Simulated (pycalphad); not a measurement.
Freezing of Cu-Mg alloys with rising Mg

CALPHAD calculation (pycalphad, COST 507 light-alloy database (1999)), 1 atm. The database dates from 1999; later assessments differ in places, in temperatures and in the compounds included. Amounts are mole fractions of atoms.

Scheil-Gulliver runs (no diffusion in the solid, steps of 4 K) beside full equilibrium.

| alloy | liquidus (K) | Scheil, half solid (K) | Scheil, 80 % solid (K) | Scheil, invariant end (K) | liquid left at that end | equilibrium solidus (K) |
|---|---|---|---|---|---|---|
| Cu-6.15Mg (at.%) | 1276 | 1190 | at the invariant end | 999 | 0.22 | 1020 |
| Cu-24.6Mg (at.%) | 1037 | at the invariant end | at the invariant end | 999 | 0.66 | 999 |
| Cu-49.2Mg (at.%) | ___ | at the invariant end | at the invariant end | ___ | ___ | ___ |

Problem. Complete the blanks.

Solution. 
- Cu-49.2Mg (at.%), liquidus (K): 970
- Cu-49.2Mg (at.%), Scheil, invariant end (K): 825
- Cu-49.2Mg (at.%), liquid left at that end: 0.58
- Cu-49.2Mg (at.%), equilibrium solidus (K): 825
